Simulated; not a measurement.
## Habitual settings against a tight run: KTaO3 (P1, 5 atoms in the cell)

Self-consistent single point.

```xyz
5
Lattice="3.9949 0.0000 0.0000 0.0000 3.9949 0.0000 0.0000 0.0000 3.9949" Properties=species:S:1:pos:R:3 pbc="T T T"
K      2.0012     1.9927     2.0031
Ta     0.0168     0.0332    -0.0049
O     -0.0034     2.0017     0.0055
O      1.9974    -0.0205    -0.0052
O     -0.0172    -0.0122     1.9963
```

Computed with PBEsol, PAW files made with PBE (plane waves).

Base settings: basis.ecutwfc = 420 eV; kpoints.mp_grid.grid = 8 8 8; kpoints.mp_grid.shift = 0.5 0.5 0.5; hamiltonian.xc = pbesol; hamiltonian.pseudopotentials = {kind: paw} (the program's default PAW files); scf.occupations.method = fixed.

Tight run (finer mesh or higher cutoff; not a proven limit): basis.ecutwfc: 420 eV → 590 eV; kpoints.mp_grid.grid: 8 8 8 → 11 11 11; scf.convergence.dr2_threshold: default (1e-07 eV) → 1e-09 eV. It gave top of the valence band (on the code's own zero) 8.52 eV; gap on the k-point mesh 2.27 eV; pressure -1.60 GPa; largest force (vector length) 0.226 eV/Å.

Quick runs, as changes from the base:
- A: the base itself
- B: basis.ecutwfc: 420 eV → 210 eV; kpoints.mp_grid.grid: 8 8 8 → 2 2 2; hamiltonian.xc: pbesol → lda [LDA (PW92)]
- C: basis.ecutwfc: 420 eV → 210 eV; kpoints.mp_grid.grid: 8 8 8 → 4 4 4; scf.occupations.method: fixed → fermi_dirac; scf.occupations.width: default → 0.5 eV; scf.convergence.dr2_threshold: default (1e-07 eV) → 0.001 eV
- D: kpoints.mp_grid.grid: 8 8 8 → 4 4 4; scf.occupations.method: fixed → fermi_dirac; scf.occupations.width: default → 0.136 eV; scf.convergence.dr2_threshold: default (1e-07 eV) → 0.0001 eV
- E: basis.ecutwfc: 420 eV → 295 eV; scf.occupations.method: fixed → methfessel_paxton; scf.occupations.width: default → 0.2 eV; scf.convergence.dr2_threshold: default (1e-07 eV) → 0.0001 eV
- F: basis.ecutwfc: 420 eV → 250 eV; kpoints.mp_grid.grid: 8 8 8 → 3 3 3
- G: kpoints.mp_grid.grid: 8 8 8 → 4 4 4; hamiltonian.xc: pbesol → b3lyp [B3LYP]
- H: kpoints.mp_grid.grid: 8 8 8 → 2 2 2; hamiltonian.xc: pbesol → hse06 [HSE06]

Energies are extrapolated to zero smearing width, which holds to low order in the width alone.

Dashes: energy of B, G, H, another energy zero; count of G, H, another kind of functional, whose work the count does not hold.

Gaps are read on each run's own mesh, which may miss the band edges.

† marks runs with another functional, U, potentials or spin treatment: their distance from the tight run is not a convergence error alone.

The count of work is k-points × plane waves × bands × iterations; it is no time. 

Pressures in the table are the program's without its Pulay estimate, at a fixed set of plane waves; the tight run's value above holds the estimate.

The starting cell comes from a database of computed structures (which also holds hypothetical and non-ambient phases and stackings), without a prior relaxation at this level. Its atoms were displaced at random from the sites of space group no. 221. Spin-orbit coupling is off. The shifted mesh does not hold Γ, so a gap read on it misses any band edge there.

| run | energy less tight (meV/atom) | pressure less tight (GPa) | largest miss in a force vector (eV/Å) | gap on the mesh less tight (eV) | count of work / tight |
|---|---|---|---|---|---|
| A | 2.3 | -0.34 | 0.001 | 0.152 | 0.20 |
| B† | – | -144.24 | 1.128 | 2.812 | 0.0012 |
| C | 2882.0 | -137.83 | 0.354 | 0.892 | 0.0071 |
| D | -1.7 | -0.37 | 0.080 | 0.834 | 0.017 |
| E | 252.3 | -19.96 | 0.012 | 0.117 | 0.081 |
| F | 948.6 | -59.78 | 0.269 | 1.172 | 0.0053 |
| G† | – | 4.62 | 0.071 | 2.645 | – |
| H† | – | -1.08 | 0.714 | 4.466 | – |

Among the runs at the tight run's level, the energy misses run from 1.7 to 2882.0 meV/atom.

Keys are those of the program.
